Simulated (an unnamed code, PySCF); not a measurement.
Gas-phase reaction in SMILES: CCC(C)CC → [CH2]CC(C)CC + H atom (the C-H bond at the site shown breaks; other sites are not compared here)
Each molecule is optimised on its own at B3LYP-D3(BJ)/def2-TZVP (unnamed code), one conformer each, not searched for the lowest.
Geometry of the first species:
SMILES: CCC(C)CC
```xyz
20

C      2.5388     0.0853    -0.5139
C      1.1010     0.4969    -0.8210
C      0.0332    -0.1998     0.0331
C      0.1805     0.1423     1.5166
C     -1.3673     0.1411    -0.4938
C     -2.5061    -0.6419     0.1547
H      2.8412     0.3744     0.4936
H      3.2360     0.5543    -1.2106
H      2.6624    -0.9974    -0.5997
H      0.9961     1.5813    -0.7011
H      0.8905     0.2870    -1.8741
H      0.1742    -1.2830    -0.0808
H      1.1646    -0.1313     1.8975
H     -0.5578    -0.3796     2.1258
H      0.0468     1.2165     1.6763
H     -1.3829    -0.0407    -1.5728
H     -1.5406     1.2156    -0.3649
H     -2.3419    -1.7188     0.0635
H     -2.6093    -0.4113     1.2159
H     -3.4600    -0.4109    -0.3231
```
Charge 0, spin multiplicity 1.

Quantity: bond dissociation energy (0 K, with B3LYP-D3(BJ) harmonic zero-point energies from PySCF), in kcal/mol. Correlated levels leave the core frozen unless marked. UHF or UKS for open shells. Spin-orbit coupling is left out. Non-relativistic. CBS marks a two-point X^-3 extrapolation of the correlation energy; Hartree-Fock from the larger set. The bracket is a focal-point correction in the basis named.

Level to compare with: RI-MP2/CBS(cc-pVTZ,cc-pVQZ)+[CCSD(T)-MP2]/cc-pVTZ (unnamed code), 99.7 kcal/mol. It is a level with limits of its own, and the differences hold the functionals' basis error too.

Question: Rank these functionals by how close they come to RI-MP2/CBS(cc-pVTZ,cc-pVQZ)+[CCSD(T)-MP2]/cc-pVTZ, closest first: wB97X-V/def2-TZVPD (unnamed code); HSE06/def2-TZVPD (unnamed code); r2SCANh/def2-TZVPD (unnamed code).

Answer: wB97X-V/def2-TZVPD (range-separated hybrid with VV10, 98.2 kcal/mol, difference -1.5), HSE06/def2-TZVPD (screened hybrid, 94.8 kcal/mol, difference -4.9), r2SCANh/def2-TZVPD (hybrid meta-GGA, 93.1 kcal/mol, difference -6.6)
